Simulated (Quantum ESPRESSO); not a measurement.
```
CELL_PARAMETERS angstrom
      0.00000     4.47089     4.33809
      4.47089     0.00000     4.33809
      4.47089     4.47089     0.00000
ATOMIC_POSITIONS crystal
  Rb 0.25000 0.25000 0.25000
  Rb 0.75000 0.75000 0.75000
  Li 0.50000 0.50000 0.50000
  Bi 0.00000 0.00000 0.00000
  F  0.26223 0.26223 0.73777
  F  0.73777 0.73777 0.26223
  F  0.74494 0.25506 0.25506
  F  0.25506 0.74494 0.74494
  F  0.25506 0.74494 0.25506
  F  0.74494 0.25506 0.74494
```
The cell was made here from a computed Materials Project entry: strained by -2 % along the cube axis and by +1 % across it, atoms relaxed (PBE without dispersion, pw.x of a modified build of Quantum ESPRESSO, symmetry kept). The parent is Rb2LiBiF6 in Fm-3m; whether this form has been observed was not checked. Stability against distortions was not tested.

A lattice sum over point charges, one formal value an element (Rb +1, Li +1, Bi +3, F -1), with no Sternheimer factor, costs far less than a self-consistent run. Taken along the main axis of each site's self-consistent tensor, it gives:

```
site                    V along that axis, point charges (a.u.)
----------------------  ---------------------------------------
Bi (atom 4)                                              -0.001
F1 (atoms 5, 6)                                           0.074
F2 (atoms 7, 8, 9, 10)                                    0.066
```

Task: How do the values of a PBE PAW density (pw.x of Quantum ESPRESSO, JTH datasets) with the all-electron reconstruction of Petrilli and co-workers compare?

Result: 
```tsv
site	Vzz, PAW (a.u.)	PAW over point charges
Bi	0.054	–
F1	0.573	7.7
F2	0.559	8.5
```
  Cores are frozen. Against all-electron runs on small test molecules, this scheme's |Vzz| missed by −6 to +4 % (−29 % in KF) on F. Bi had no test against all-electron runs. Spin–orbit coupling is left out, a limit on Bi.
